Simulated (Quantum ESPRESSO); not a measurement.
Quantum ESPRESSO 7.5 runs on several systems. Levels: (1) DFT, PBE, plane waves, PseudoDojo 0.5 standard norm-conserving PBE (local tails restored to the Coulomb form); (2) DFT, PBE, plane waves, SSSP 1.1.2 efficiency PBE. Common settings: task = scf, tprnfor = true, tstress = false, diagonalization = david (default), mixing_mode = plain (default), mixing_beta = 0.7 (default), mixing_ndim = 8 (default).

One run each, counts alone. The counts of a restarted run leave out the earlier run.

| no. | system | kind | level | k_points | ecutwfc | ecutrho | occupations | k-points computed | bands | electrons | layout | SCF iterations |
|---|---|---|---|---|---|---|---|---|---|---|---|---|
| 1 | fcc Al, atoms displaced (Al16), 16 atoms | metal, bulk | (1) | 3×3×5 | 40 Ry | 160 Ry | smearing | 23 | 29 | 48 | 8 ranks | 14 |
| 2 | Ni(111) slab of 3 layers, 1x1, atoms displaced, unrelaxed, 3 atoms, spin-polarised from a ferromagnetic start (nspin = 2, starting_magnetization 0.1 on Ni) | metal, slab or sheet, spin-polarised | (2) | 6×6×1 | 45 Ry | 360 Ry | smearing | 20 | 32 | 54 | 8 ranks | 53 |
| 3 | cubic fluorite HfO2, atoms displaced (Hf2O4), 6 atoms | compound, bulk | (1) | 3×6×6 | 84 Ry | 336 Ry | fixed | 56 | 24 | 48 | 8 ranks | 15 |
| 4 | Al(100) slab of 12 layers, 1x1, atoms displaced (Al12), unrelaxed, 12 atoms | metal, slab or sheet | (1) | 6×6×1 | 40 Ry | 160 Ry | smearing | 20 | 22 | 36 | 8 ranks | 31 |
| 5 | unreconstructed Si(100) slab of 8 layers, 1x1, atoms displaced (Si8), unrelaxed, 8 atoms | group-14 elements, slab or sheet | (2) | 4×4×1 | 45 Ry | 360 Ry | smearing | 10 | 20 | 32 | 8 ranks | 15 |
| 6 | diamond-structure Ge, 4 atoms | group-14 elements, bulk | (1) | 6×6×6 | 78 Ry | 312 Ry | smearing | 32 | 34 | 56 | 8 ranks | 8 |
| 7 | rock-salt NiO (type II order), antiferromagnetic, atoms displaced, 4 atoms, spin-polarised from an antiferromagnetic start (nspin = 2, starting_magnetization ±0.2 on Ni) | compound, bulk, spin-polarised | (2) | 5×5×5 | 45 Ry | 360 Ry | smearing | 63 | 29 | 48 | 8 ranks | 17 |
| 8 | WSe2 sheet, 1x1, atoms displaced, 3 atoms | compound, slab or sheet | (1) | 5×5×1 | 86 Ry | 344 Ry | fixed | 13 | 23 | 46 | 8 ranks | 16 |
| 9 | hcp Mg, atoms displaced (Mg12), 12 atoms | metal, long cell | (2) | 5×5×1 | 45 Ry | 360 Ry | smearing | 13 | 16 | 24 | 8 ranks | 23 |
| 10 | fcc Ni, atoms displaced, 4 atoms, spin-polarised from a ferromagnetic start (nspin = 2, starting_magnetization 0.1 on Ni) | metal, bulk, spin-polarised | (2) | 3×3×6 | 45 Ry | 360 Ry | smearing | 28 | 43 | 72 | 8 ranks | 20 |

Changes, each made alone in every run:
A. startingpot: atomic (default) → file; start: no earlier run (default) → density of a run with one atom 0.03 Å away

Question: Predict, system by system, whether each change lowers, keeps or raises the SCF iterations (bar: a quarter, and three at the least).

Answer: 
- A helps for 2, 4, 9 and costs for no system; within the bar: 1, 3, 5, 6, 7, 8, 10.

```
no.  before  A (ratio)
---  ------  ---------
1        14  11 (0.79)
2        53  24 (0.45)
3        15  12 (0.80)
4        31  19 (0.61)
5        15  12 (0.80)
6         8    9 (1.1)
7        17  15 (0.88)
8        16  14 (0.88)
9        23  11 (0.48)
10       20  16 (0.80)
```

Pairs with a ratio agree in their result (bars such as 1.0 meV/atom in energy, 10 meV/Å in forces (largest component)).
